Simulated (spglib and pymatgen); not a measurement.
```
Tm2(CN2)3
1.0
    7.03250    -1.84582     0.00000
    7.03250     1.84582     0.00000
   -0.51612     0.00000     5.14569
Tm C N
2 3 6
Direct
  0.86615   0.86615   0.43033
  0.13385   0.13385   0.56967
  0.32851   0.32851   0.90546
  0.67149   0.67149   0.09454
  0.00000   0.00000   0.00000
  0.98760   0.98760   0.76220
  0.01240   0.01240   0.23780
  0.69029   0.69029   0.33434
  0.30971   0.30971   0.66566
  0.65619   0.65619   0.86030
  0.34381   0.34381   0.13970
```

Question: Compute the reciprocal basis b1, b2, b3 (a_i·b_j = 2π δ_ij).

Answer: rows in 1/Å:
```
 0.4467  -1.7020   0.0448
 0.4467   1.7020   0.0448
 0.0000   0.0000   1.2211
```

Zone volume 1.857 Å⁻³.

Question: Reduce the Γ-centred 9×9×7 Monkhorst–Pack mesh by symmetry and time reversal: how many points are left?

Answer: 160 of 567.

Coordinates from mp-1205483 of the Materials Project (computed, not measured). (spglib and pymatgen; tolerance 0.01 Å.)
